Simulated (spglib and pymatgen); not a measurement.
BeRh in Pm-3m

Space group Pm-3m (No. 221); a = b = c = 2.7679 Å, α = β = γ = 90.00°

| atom | site | symmetry | x | y | z |
|---|---|---|---|---|---|
| Be | 1a | m-3m | 0.0000 | 0.0000 | 0.0000 |
| Rh | 1b | m-3m | 0.5000 | 0.5000 | 0.5000 |

Q: Do the factor-group analysis of the Γ-point phonons.

A: Point group m-3m, 2 atoms in the primitive cell, 6 modes. Γ = 2T1u. Acoustic: T1u. IR active: T1u. Raman active: none. Silent: none. (Labels as in phonopy's character tables, standard setting.)

Structure: Materials Project mp-11276, relaxed with DFT. Analysis: spglib and pymatgen, 0.01 Å.
